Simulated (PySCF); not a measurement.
Gas-phase reaction: 2 SnCl₃ + Cl₂ + 2 SnH₄ → 4 SnH₂Cl₂

Energies from PySCF (xtb for GFN2), thermal terms from the rigid-rotor harmonic-oscillator model, ideal gas at 1 bar. † marks an energy on the PBE0/def2-TZVP geometry and frequencies; other levels use their own. MP2 and CCSD(T) freeze the core. Open shells (unrestricted): SnCl₃ (multiplicity 2); the rest are closed-shell singlets. GFN2 has no spin-polarisation term. B3LYP is the form with VWN-RPA correlation. Sn: scalar-relativistic def2 core potential, no spin-orbit coupling. SnCl₃, SnH₂Cl₂: computed as isolated molecules; such fragments, hydroxides, amides, oligomers or adducts are transient or little studied in the gas. MP2 isn't extrapolated to the basis-set limit; its ΔH°(298 K) is -522.9 kJ in def2-SVP and -521.8 kJ in def2-TZVPP. CCSD(T) isn't extrapolated to the basis-set limit. The harmonic model lacks anharmonicity and excited electronic states, which grow with temperature; levels with a mode under 35 cm⁻¹ are left out. Soft modes under 120 cm⁻¹ make the harmonic entropy rough for SnCl₃, SnH₂Cl₂.

```csv
level,"ΔE electronic, kJ","ΔH°(298 K), kJ","ΔS°(298 K), J/K","ΔG°(1200 K), kJ"
B3LYP/def2-TZVP†,-444,-437,-124,-296
BLYP/def2-TZVP†,-402,-395,-124,-253
CCSD(T)/def2-SVP†,-502,-496,-124,-354
GFN2-xTB,-137,-155,-122,-27
HF/def2-TZVP†,-494,-487,-124,-345
M06-2X/def2-TZVP†,-503,-496,-124,-355
MP2/def2-TZVPP†,-529,-522,-124,-380
PBE/def2-TZVP†,-431,-425,-124,-283
PBE0/def2-SVP†,-484,-477,-124,-335
r2SCAN/def2-TZVP†,-472,-465,-124,-324
ωB97M-V/def2-TZVP†,-495,-488,-124,-346
```
ΔH° is lowest at MP2/def2-TZVPP† and highest at GFN2-xTB. No reference value is set beside these.
